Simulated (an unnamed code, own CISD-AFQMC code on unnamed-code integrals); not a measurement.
C2HFSi, SMILES `C#C[Si]F` (excited triplet) (charge 0, multiplicity 3). This triplet is an excited state, 1.94 eV above the relaxed singlet at the level B3LYP/cc-pVTZ // PBE0-D3(BJ)/def2-TZVP (unnamed code).

Cartesian coordinates (Å):
```xyz
5

C     -1.3892    -0.2517     0.5647
C     -0.1864    -0.1822     0.4000
Si     1.5486    -0.2260     0.0749
F      2.4700     0.9604     0.6280
H     -2.4429    -0.3005     0.7180
```
Charge 0, spin multiplicity 3.

Frozen-core correlation energies in cc-pVDZ at a geometry from PBE0-D3(BJ)/def2-TZVP, on an HF energy of -464.60375 Ha (<S^2> = 2.16). Wave-function levels are from the unnamed code, the walk from an own CISD-AFQMC code on the unnamed code integrals (time step 0.005/Ha, trial state from CCSD amplitudes, largest double 0.07).

```
level    correlation energy (mHa)
-------  ------------------------
MP2                        -475.8
CCSD                       -506.0
CCSD(T)                    -523.3
```

Q: What correlation energy does phaseless AFQMC give, and where does it lie among these levels?

A: -525.4 ± 0.4 mHa (one standard error). AFQMC minus each level: MP2 -49.6 mHa, CCSD -19.4 mHa, CCSD(T) -2.1 mHa. The trial state is poor here (a large double or spin contamination), so the constraint can bias the walk beyond its error bar.
